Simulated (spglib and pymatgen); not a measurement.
Simulated powder pattern, Co Kα, λ = 1.79026 Å (kinematic, ideal powder, no thermal factors, no anomalous dispersion; the 14 strongest lines at most, above 1 %, up to 2θ = 90°):

```
2θ (°)  I/Imax (%)
------  ----------
26.86           37
27.89          2.5
39.11          100
47.45           44
55.36          5.5
55.93          2.6
57.63          8.3
63.11           25
64.69          6.9
75.84          4.5
77.78           21
82.62           25
84.04          3.5
88.35          8.0
```

Which structure gives this pattern?
A. GdAlGa, P-6m2 (No. 187), a = b = 4.4499 Å, c = 3.7145 Å, α = β = 90.00°, γ = 120.00°
B. GdAlO3, Pnma (No. 62), a = 5.3053 Å, b = 7.4456 Å, c = 5.2427 Å, α = β = γ = 90.00°
C. GdAl7Au3, R-3c, hexagonal axes (No. 167), a = b = 8.0654 Å, c = 20.9785 Å, α = β = 90.00°, γ = 120.00°
D. Gd2Al3Ge4, Cmce (No. 64), a = 5.8825 Å, b = 15.0153 Å, c = 7.9758 Å, α = β = γ = 90.00°

A, GdAlGa, P-6m2 (No. 187), a = b = 4.4499 Å, c = 3.7145 Å, α = β = 90.00°, γ = 120.00°

Other candidates: GdAlO3, DFT-relaxed, Materials Project mp-5223; GdAl7Au3, DFT-relaxed, Materials Project mp-22711; Gd2Al3Ge4, DFT-relaxed, Materials Project mp-1190462.

The structure is the DFT-relaxed one (GGA, GGA+U or r2SCAN) of Materials Project entry mp-1224663. By spglib and pymatgen, symprec 0.01 Å.
